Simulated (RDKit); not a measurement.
A run for RDKit: MMFF94 on C3H9N (SMILES CCNC).

```python
from rdkit import Chem
from rdkit.Chem import AllChem, rdDetermineBonds

blocks = [
'''13

C    -1.42988635    0.50317451    0.26184574
C    -0.60288861   -0.77406538    0.08852238
N     0.64208520   -0.64334568   -0.65900712
C     1.64576971    0.21057446   -0.04344246
H    -1.70247120    0.92326855   -0.70994174
H    -2.35366358    0.29322434    0.80600655
H    -0.88516908    1.26753926    0.81816942
H    -0.35236316   -1.18305344    1.07235522
H    -1.21051735   -1.53134754   -0.41391476
H     0.44845353   -0.33234948   -1.60351454
H     1.91266869   -0.19964039    0.93375223
H     2.54698954    0.20939881   -0.65816767
H     1.34099263    1.25662200    0.10733676
''',
]
mol = None
for b in blocks:
    f = Chem.MolFromXYZBlock(b)
    rdDetermineBonds.DetermineBonds(f, charge=0)
    mol = f if mol is None else Chem.CombineMols(mol, f)
Chem.SanitizeMol(mol)
print(Chem.MolToSmiles(Chem.RemoveHs(mol)))
ff = AllChem.MMFFGetMoleculeForceField(mol, AllChem.MMFFGetMoleculeProperties(mol), nonBondedThresh=100.0, ignoreInterfragInteractions=False)
e = ff.CalcEnergy()
print(f'MMFF94 energy {e:.6f} kcal/mol')
```

Output:

```
CCNC
MMFF94 energy -0.877834 kcal/mol
```

The run finished.

Cost: very roughly 0.03 core-seconds.
